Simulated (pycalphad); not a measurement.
Computed with pycalphad from the COST 507 light-alloy database (1999), at 1 atm. The database dates from 1999; later assessments differ in places, in temperatures and in the compounds included. Kinetics are ignored, which matters at the lower temperatures.

Problem. How does the equilibrium phase assembly of Ti-0.9654Al (wt.%) change on cooling from 2100 K to 500 K?

Solution. 
```json
[
 {"T (K)": "1946.9", "phases above": "LIQUID", "phases below": "BCC_A2 + LIQUID"},
 {"T (K)": "1946.0", "phases above": "BCC_A2 + LIQUID", "phases below": "BCC_A2"},
 {"T (K)": "1181.3", "phases above": "BCC_A2", "phases below": "BCC_A2 + HCP_A3"},
 {"T (K)": "1172.3", "phases above": "BCC_A2 + HCP_A3", "phases below": "HCP_A3"}
]
```
Changes were sought between steps of 50 K, so a narrower field can be missed.

BCC_A2 is bcc; HCP_A3 is hcp.
